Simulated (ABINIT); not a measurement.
ABINIT 10.0.3, DFT, PBE, plane waves, JTH v2.0 PBE PAW: Ge2W (from the phase in space group 139, mp-542595), 3 atoms. Basis and mesh were picked for this test and aren't claimed converged.

| Property | Value |
|---|---|
| cell | 4.72, 4.72, 4.72 Å; 138.7, 138.7, 59.8° |
| task | scf |
| ecut | 15 Ha |
| pawecutdg | 30 Ha |
| nband | 24 |
| k mesh (ngkpt) | 6×6×6 |
| shiftk | 0×0×0 |
| nstep | 100 |
| tolvrs | 1e-09 |
| occopt | 7 |
| tsmear | 0.002 Ha |
| prtwf | 0 |
| prtden | 0 |
| paral_kgb | 1 |
| ranks over k-points and spins (np_spkpt) | 2 |
| ranks over bands (npband) | 1 |
| ranks over FFT planes (npfft) | 1 |
| bands a rank in one block (bandpp) | 24 |
| wfoptalg | 114 |
| nline | 4 (default) |
| dielng | 1.07748 (default) |
| kptopt | 1 (default) |
| k-points after symmetry | 30 |
| bands | 24 |
| symmetry operations | 16 |

Settings of this run: diemac = 12, iscf = 17, diemix = 0.2, npulayit = 7, iprcel = 0; 2 ranks.

```
iteration  deltaE (Ha)     residm      nres2
---------  -----------  ---------  ---------
1           -2.602E+02  3.297E-04  2.811E+00
2            2.626E-03  4.197E-06  1.819E+00
3            4.417E-03  1.477E-05  5.054E-02
4            1.813E-04  5.199E-06  6.794E-03
5            3.034E-06  1.117E-06  1.527E-03
6           -2.537E-06  1.507E-06  1.388E-04
7           -3.958E-06  1.684E-07  7.303E-05
8           -2.523E-06  1.829E-07  4.503E-05
9           -1.624E-06  2.666E-09  2.887E-05
10          -1.038E-06  1.409E-08  1.836E-05
11          -6.649E-07  9.789E-10  1.173E-05
12          -4.252E-07  4.393E-10  7.516E-06
13          -2.722E-07  3.195E-10  4.823E-06
14          -1.741E-07  6.626E-10  3.096E-06
15          -1.116E-07  7.106E-11  1.989E-06
16          -7.143E-08  1.844E-11  1.279E-06
17          -4.576E-08  4.778E-11  8.131E-07
18          -2.933E-08  4.676E-12  5.216E-07
19          -1.877E-08  2.875E-12  3.308E-07
20          -1.204E-08  4.378E-12  2.117E-07
21          -7.753E-09  1.517E-13  1.352E-07
22          -4.950E-09  2.186E-13  8.653E-08
23          -3.193E-09  5.658E-14  5.539E-08
24          -2.048E-09  1.467E-14  3.547E-08
25          -1.312E-09  4.741E-14  2.272E-08
26          -8.412E-10  1.080E-14  1.457E-08
27          -5.476E-10  1.067E-15  9.344E-09
28          -3.489E-10  1.226E-15  5.991E-09
29          -2.300E-10  6.383E-16  3.853E-09
30          -1.534E-10  3.374E-16  2.472E-09
31          -9.550E-11  2.966E-16  1.592E-09
32          -6.293E-11  2.710E-16  1.025E-09
33          -4.059E-11  9.997E-17  6.521E-10
```

It converged after 33 SCF iterations.

### Question
The cycle is slow. Which setting should be changed?

### Answer
Several could match; the one computed here: diemix = 1 (8 SCF iterations) or diemix = 0.7 (default) (9 SCF iterations), all else kept. The other changes of this size gave: diemix = 0.4 (15). The first change moves the result by: energy under 0.001 meV/atom, forces (largest component) 0.0063 meV/Å, pressure under 0.001 GPa. Counts are of single runs.
